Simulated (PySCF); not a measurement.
Gas-phase reaction: GeF2 + 5 GeH2F2 = 4 GeHF3 + Ge2H6

Computed with PySCF and rigid-rotor harmonic-oscillator thermochemistry at 1 bar. † marks an energy on the PBE0/def2-TZVP geometry and frequencies. CCSD(T) freezes the core. All species are closed-shell singlets. Ge: all electrons, no relativistic terms. GeH2F2, GeHF3: computed as isolated molecules; such fragments, hydroxides, amides, oligomers or adducts are transient or little studied in the gas. CCSD(T) isn't extrapolated to the basis-set limit.

ωB97X-V/def2-TZVP† gives ΔH°(298 K) = -89 kJ.

Q: What do PBE0/def2-QZVP†, PBE/def2-TZVP†, CCSD(T)/def2-TZVPP† give?

A: PBE0/def2-QZVP†: -90 kJ; PBE/def2-TZVP†: -68 kJ; CCSD(T)/def2-TZVPP†: -113 kJ. For scale, ΔH°(298 K) is -89 kJ at this level, -76 kJ at ωB97M-V/def2-TZVP†, and runs from -119 to -20 kJ over the 19 levels computed.
